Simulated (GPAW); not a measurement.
Predicting one run from its neighbours: the energy against the cutoff, LiH (I4mm, 2 atoms in the cell)

```
LiH
1.0
    0.00000     2.05020     2.05020
    2.05020     0.00000     2.05020
    2.05020     2.05020     0.00000
Li H
1 1
Cartesian
  0.00000   0.00000   0.05000
  2.05020   2.05020   2.05020
```

Level of theory: PBE, GPAW PAW datasets PBE (gpaw-data 1.0.1) (plane waves; GPAW).

Base settings: mode = pw; ecut = 850 eV; xc = PBE; kpts = 5 5 5; mesh shift (steps) = 0 0 0; occupations.name = fermi-dirac; occupations.width = 0.05 eV; nbands = -4; convergence.bands = -2; symmetry.symmorphic = false.

The last step of the ladder, which sets the zero, is ecut = 2040 eV.

The starting cell has typed, rounded lattice constants, without a prior relaxation at this level. Its lattice was rescaled by up to half a per cent. One atom was moved a little off its site on purpose.

An empirical form for the window shown: the miss falls exponentially with the largest wave vector, which goes as √cutoff: ln(ΔF) = a + b·√cutoff.

| ecut | √cutoff (√eV) | F less the last step's (meV/atom) | ln of it |
|---|---|---|---|
| 300 eV | 17.321 | 36.24 | 3.590 |
| 340 eV | 18.439 | ? | ? |
| 380 eV | 19.494 | 15.43 | 2.736 |
| 425 eV | 20.616 | 8.97 | 2.194 |
| 470 eV | 21.679 | 5.47 | 1.699 |

Task: Fit the line to the 4 rows given and predict the withheld one.

Result: Means: x̄ = 19.777, ȳ = 2.5547. Σ(x − x̄)(y − ȳ) = -4.524 and Σ(x − x̄)² = 10.43, so b = -0.4336 and a = ȳ − b·x̄ = 11.130; ΔF halves for each 1.60 in √cutoff. The largest residual of the fitted rows is 0.059. At x = 18.439 the line gives 3.135, that is 23.0 meV/atom. The run gave 23.72 meV/atom, a miss of 0.72 meV/atom (3 %). The table is a window of a longer ladder. The rows were chosen because the form fits them, the withheld one included, so this shows the method and is no test of the form.

Left out of this page: 10 runs of the series outside the window shown, repeating another row's setting, or not comparable.
